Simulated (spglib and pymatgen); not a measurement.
Space group I4/mmm (No. 139); a = 4.0589 Å, b = 4.0589 Å, c = 11.3986 Å, α = 90.00°, β = 90.00°, γ = 90.00°

```tsv
atom	site	symmetry	x	y	z
Sr	2a	4/mmm	0.0000	0.0000	0.0000
P	4e	4mm	0.0000	0.0000	0.3498
Os	4d	-4m2	0.0000	0.5000	0.2500
```

Decompose the zone-centre vibrations into irreducible representations and say which are IR or Raman active.

Point group 4/mmm, 5 atoms in the primitive cell, 15 modes. Γ = A1g + B1g + 2Eg + 3A2u + 3Eu. Acoustic: A2u + Eu. IR active: 2A2u + 2Eu. Raman active: A1g + B1g + 2Eg. Silent: none. (Labels as in phonopy's character tables, standard setting.)

Coordinates from mp-569310 of the Materials Project (computed, not measured). By spglib and pymatgen, symprec 0.01 Å.
